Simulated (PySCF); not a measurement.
Gas-phase reaction: 2 AlCl2NH2 + Al2H6 + AlCl = 5 AlH2Cl + N2

Energies from PySCF, thermal terms from the rigid-rotor harmonic-oscillator model, ideal gas at 1 bar. † marks an energy on the PBE0/def2-TZVP geometry and frequencies; other levels use their own. MP2 and CCSD(T) freeze the core. All species are closed-shell singlets. AlCl2NH2, Al2H6, AlH2Cl: computed as isolated molecules; such fragments, hydroxides, amides, oligomers or adducts are transient or little studied in the gas. MP2 isn't extrapolated to the basis-set limit. CCSD(T) isn't extrapolated to the basis-set limit.

```
level                ΔH°(298 K), kJ
-------------------  --------------
BLYP/def2-TZVP†          (withheld)
CCSD(T)/def2-SVP†        (withheld)
CCSD(T)/def2-TZVPP†             316
HF/def2-TZVP†                   216
M06-2X/def2-TZVP†               363
MP2/def2-TZVPP†          (withheld)
PBE/def2-SVP                    323
PBE0/def2-QZVP†          (withheld)
ωB97X-V/def2-TZVP†              310
```

Question: What belongs in the gaps?

Answer: 
- BLYP/def2-TZVP†, ΔH°(298 K), kJ: 271
- CCSD(T)/def2-SVP†, ΔH°(298 K), kJ: 259
- MP2/def2-TZVPP†, ΔH°(298 K), kJ: 324
- PBE0/def2-QZVP†, ΔH°(298 K), kJ: 359
